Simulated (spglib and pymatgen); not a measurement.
Space group P1 (No. 1); a = 6.2004 Å, b = 8.4691 Å, c = 9.0853 Å, α = 114.54°, β = 96.60°, γ = 103.50°

| atom | site | symmetry | x | y | z |
|---|---|---|---|---|---|
| Na | 1a | 1 | 0.6540 | 0.4886 | 0.9985 |
| Na | 1a | 1 | 0.4243 | 0.0990 | 0.5978 |
| Na | 1a | 1 | 0.2632 | 0.7100 | 0.2052 |
| V | 1a | 1 | 0.9706 | 0.9843 | 0.9854 |
| V | 1a | 1 | 0.8061 | 0.6188 | 0.6120 |
| V | 1a | 1 | 0.6365 | 0.2023 | 0.2026 |
| V | 1a | 1 | 0.4342 | 0.7882 | 0.7904 |
| V | 1a | 1 | 0.1699 | 0.4087 | 0.4100 |
| Se | 1a | 1 | 0.9712 | 0.3208 | 0.1106 |
| Se | 1a | 1 | 0.7654 | 0.9296 | 0.7050 |
| Se | 1a | 1 | 0.8374 | 0.2828 | 0.4941 |
| Se | 1a | 1 | 0.5535 | 0.5104 | 0.3244 |
| Se | 1a | 1 | 0.6449 | 0.8736 | 0.0877 |
| Se | 1a | 1 | 0.3611 | 0.1021 | 0.9216 |
| Se | 1a | 1 | 0.4451 | 0.4738 | 0.6803 |
| Se | 1a | 1 | 0.1596 | 0.7267 | 0.5204 |
| Se | 1a | 1 | 0.2449 | 0.0953 | 0.2723 |
| Se | 1a | 1 | 0.0582 | 0.6852 | 0.8816 |

**Question.** Which reflections appear in the electron diffraction pattern down [101]?

**Answer.** one of each Friedel pair, out to 0.77 1/Å (kinematic intensities, thin crystal, no double diffraction; above 0.5 % of the strongest):

```tsv
hkl	g (1/Å)	d (Å)	I (%)
1 0 -1	0.186	5.383	0.9
1 1 -1	0.228	4.381	0.6
1 -2 -1	0.334	2.998	25
2 0 -2	0.372	2.691	0.8
2 1 -2	0.393	2.543	100
2 -1 -2	0.399	2.509	0.8
030	0.410	2.441	1.0
1 3 -1	0.446	2.241	23
1 -3 -1	0.453	2.205	1.1
2 3 -2	0.547	1.827	0.5
3 -1 -3	0.577	1.734	6.4
3 -2 -3	0.626	1.598	0.8
2 -4 -2	0.667	1.499	4.7
050	0.683	1.464	4.8
1 5 -1	0.704	1.421	1.1
3 4 -3	0.772	1.295	6.5
```

Coordinates from mp-675310 of the Materials Project (computed, not measured). Worked out with spglib and pymatgen to 0.01 Å.
